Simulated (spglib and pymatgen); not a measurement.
## Ba₂EuTaO₆: a form to analyse

```cif
data_Ba4Eu2O12Ta2
_chemical_formula_sum 'Ba4 Eu2 Ta2 O12'
_space_group_name_H-M_alt 'I4/m'
_space_group_IT_number 87
_space_group_name_Hall '-I 4'
_cell_length_a 6.08779
_cell_length_b 6.08779
_cell_length_c 8.65244
_cell_angle_alpha 90.000
_cell_angle_beta 90.000
_cell_angle_gamma 90.000
loop_
_atom_site_label
_atom_site_type_symbol
_atom_site_symmetry_multiplicity
_atom_site_Wyckoff_symbol
_atom_site_fract_x
_atom_site_fract_y
_atom_site_fract_z
_atom_site_occupancy
Ba1 Ba 4 d 0.00000 0.50000 0.25000 1
Eu1 Eu 2 a 0.00000 0.00000 0.00000 1
Ta1 Ta 2 b 0.00000 0.00000 0.50000 1
O1 O 8 h 0.28448 0.24919 0.00000 1
O2 O 4 e 0.00000 0.00000 0.26785 1
```

With the formal charges Ba +2, Eu +3, Ta +5, O -2, give the electrostatic site potentials and the Ewald energy per formula unit.

Ewald energy -345.47 eV per Ba2EuTaO6 (-33333 kJ/mol). Potentials: Ba (4d) -18.01 V, Eu (2a) -31.55 V, Ta (2b) -51.75 V, O (8h) 22.12 V, O (4e) 22.13 V (zero of potential: the cell average). This is the point-charge term alone, without repulsion, polarisation or covalency.

Coordinates from mp-21348 of the Materials Project (computed, not measured). By spglib and pymatgen, symprec 0.01 Å.
